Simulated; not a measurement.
Worked example: self-consistent single point of BaTe (Fm-3m, 2 atoms in the cell) in the unnamed code

Level of theory: HSE06, default PAW files made with PBE (plane waves; the unnamed code).

Input:

Input for the unnamed code:
```yaml
# BaTe
crystal:
  lattice:
    - [0.000000, 3.469413, 3.469413]
    - [3.469413, 0.000000, 3.469413]
    - [3.469413, 3.469413, 0.000000]
  atoms:
    - { symbol: Ba, position_ang: [0.000000, 0.000000, 0.000000] }
    - { symbol: Te, position_ang: [3.469413, 3.469413, 3.469413] }
basis:
  ecutwfc: 420.0 eV
kpoints:
  mp_grid:
    grid: [4, 4, 4]
hamiltonian:
  xc: hse06
  pseudopotentials:
    kind: paw
scf:
  occupations:
    method: fixed
output:
  forces: true
  eigenvalues: true
  stress: true
```

The program printed (abridged):

```
WARN output.stress: scf.convergence.dr2_threshold = 1e-7 eV (the SCF's general default) is looser than the 2e-10 eV advised for a printed stress (1e-10 eV for …
WARN output.stress: scf.exx.energy_threshold = 1e-6 eV is looser than the 2e-8 eV advised for a stress under a hybrid functional (1e-8 eV for each atom of the …
WARN dft: RAYON_NUM_THREADS=1 ignored (pool sized by the plan → 1); use --threads N
Pseudopotentials: kind: paw
Pseudopotential: Ba, paw, valence charge 10
Pseudopotential: Te, paw, valence charge 16
davidson cushion auto → on  (no smearing: the cushion is to keep the highest requested band from converging to the state above it …
Crystal: 2 atoms, lattice volume = 83.521 Å³
Basis set: ecut = 420 eV, 1639 PW (Γ), exchange–correlation on 72×72×72 points (8 copies of the dense FFT grid, shifted against one another)
Bands: 17, of which v1, the nominal top of the filled ones, is band 13 counted from 1 (12 counted from 0)
Symmetry: 48 space group operations
Space group: Fm-3m (ITA 225), of the structure as read, at distance tolerance 4.4e-5 Å
k-points: 8 of 64
PAW frozen core: Ba, regenerated for the run's functional, and the local potential with it
PAW frozen core: Te, regenerated for the run's functional, and the local potential with it
Initial density: superposition of atomic densities (neutral atoms: chi_scale 0, normalization atom), corrected by the library's trained network
Initial wavefunctions: pseudopotential atomic-orbital guess
Eigensolver: davidson
Functional: x = pbe(κ = 0.804, μ = 0.2195149727645171), c = pbe(β = 0.06672455060314922), warm-up for x = pbe(κ = 0.804, μ = 0.2195149727645171) + 0.25 (exact − pbe) at short range (hse, ω = 0.20786987370883472 Å⁻¹), c = pbe(β = [...]
   [... inner SCF lines left out ...]
SCF 1 stopped early in 2 iterations: F = -12933.105850 eV  dr2 = 5.14e-5
Functional: x = pbe(κ = 0.804, μ = 0.2195149727645171) + 0.25 (exact − pbe) at short range (hse, ω = 0.20786987370883472 Å⁻¹), c = pbe(β = 0.06672455060314922); HSE06 as pw.x's `hse` composes it (authors' and Libxc's form: `xc: wpbeh`)
Exchange kernel: α = 0.2500, screened, ω = 0.2079 Å⁻¹, Wigner–Seitz truncation, v(0) = 1043.4149 eV·Å³, q-mesh 4×4×4, nearest image of the exchange supercell L = 19.63 Å, pair-density grid 18×18×18, without the augmentation charges, whose exchange [...]
SCF 2 stopped early in 7 iterations: F = -12942.726357 eV  dr2 = 1.49e-7
hybrid outer 1: dexx = +4.422e-3 eV, tail = 4.75e-5 eV
Exchange kernel: α = 0.2500, screened, ω = 0.2079 Å⁻¹, Wigner–Seitz truncation, v(0) = 1043.4149 eV·Å³, q-mesh 4×4×4, nearest image of the exchange supercell L = 19.63 Å, pair-density grid 18×18×18, without the augmentation charges, whose exchange [...]
SCF 3 converged in 4 iterations: F = -12942.726396 eV  dr2 = 7.45e-9
hybrid outer 2: dexx = +1.692e-7 eV, tail = 1.92e-8 eV, Δε = 9.84e-4 eV (about 5.28e-5 eV left of the loop's levels)
hybrid SCF converged: 2 outer / 11 inner (+2 warm-up), last move |dexx| = 1.69e-7 eV, tail = 1.92e-8 eV
Stability not checked (fock_operator)
Free energy (F): -12942.726396 eV
Frozen-core exchange: fock
Harris-Foulkes:  -12942.726396 eV  (|F-HF|=6.21e-9)
Internal energy: -12942.726396 eV  (E = F + TS)
E sigma→0 (E₀):  -12942.726396 eV
Fermi energy:    6.179593 eV
--- Per-component energies (eV) ---
  E_band       = -372.399060
  E_kinetic    = 350.167925
  E_local      = -1818.673623  (includes V_loc(G=0)·N_el)
  E_nonlocal   = -254.509411
  E_hartree    = 1028.250147
  E_xc         = -236.449257
  E_vxc        = -194.278701  (∫ρ·V_xc dr)
  E_exx        = -64.283974  (= α·E_x^exact, valence–valence)
  E_paw        = -9891.463203  (= ΣΔE_a)
  E_vpaw       = -383.033435  (= ΣTr[D̂ρ^β])
  E_aug_tail   = -0.000189  (compensation charges beyond the density's cutoff)
  E_ewald      = -2055.435876
  E_core_change = -0.328936  (= ΣΔE_core)
  E_smearing   = -0.000000  (= −TS)
  E_closure    = -0.000000  (closes the sum)
  Σ components = -12942.726396   (vs F -12942.726396, Δ=0.00e0)
--- Forces (eV/Å), atoms counted from 1 ---
  atom   1  Ba    -0.00000000     0.00000000     0.00000000
  atom   2  Te     0.00000000    -0.00000000    -0.00000000
  max |Σ_I F_I| component: 7.89e-30 eV/Å
--- Stress (GPa, compression-positive) ---
        1.555016      -0.000000      -0.000000
        0.000000       1.555016      -0.000000
       -0.000000      -0.000000       1.555016
  P = ⅓ Tr σ = 1.5550 GPa (15.550 kbar)
  The stress holds the Pulay correction. Without it, at fixed plane waves, as pw.x and ABINIT print it: P = 1.5419 GPa
--- Band table (eV; the first three rows and the last of 8) ---
  k-point 0: bands = ["-30.9280", "-30.9280", "-30.9177", "-30.9177", "-30.9177", "-22.5776", "-6.6870", "-6.6870", "-6.6870", "-4.2513", "6.1796", "6.1796", "6.1796", "9.9939", "9.9939", "9.9939", "10.0786"]
  k-point 1: bands = ["-30.9279", "-30.9279", "-30.9177", "-30.9176", "-30.9176", "-22.5688", "-7.0070", "-6.6905", "-6.6905", "-3.7462", "4.7395", "5.4842", "5.4842", "10.1335", "10.7661", "10.7661", "12.0761"]
  k-point 2: bands = ["-30.9278", "-30.9278", "-30.9176", "-30.9175", "-30.9175", "-22.5598", "-7.2565", "-6.6940", "-6.6940", "-3.2855", "3.7535", "4.9857", "4.9857", "11.1110", "12.0587", "12.2392", "12.2392"]
  k-point 7: bands = ["-30.9280", "-30.9278", "-30.9176", "-30.9176", "-30.9174", "-22.5533", "-6.8949", "-6.8711", "-6.8711", "-3.7173", "4.8054", "5.1864", "5.1864", "10.5532", "10.5532", "12.0554", "12.5015"]
```

The run converged, with 13 iterations in all over 3 SCF loops.

The starting cell comes from a database of computed structures (which also holds hypothetical and non-ambient phases and stackings), without a prior relaxation at this level. Its lattice was rescaled by a random factor within 2.5 % of one. Spin-orbit coupling is off. The unnamed code's pressure includes its estimate of the finite-basis (Pulay) stress.

Cost on one core of a shared machine: roughly 50 s.
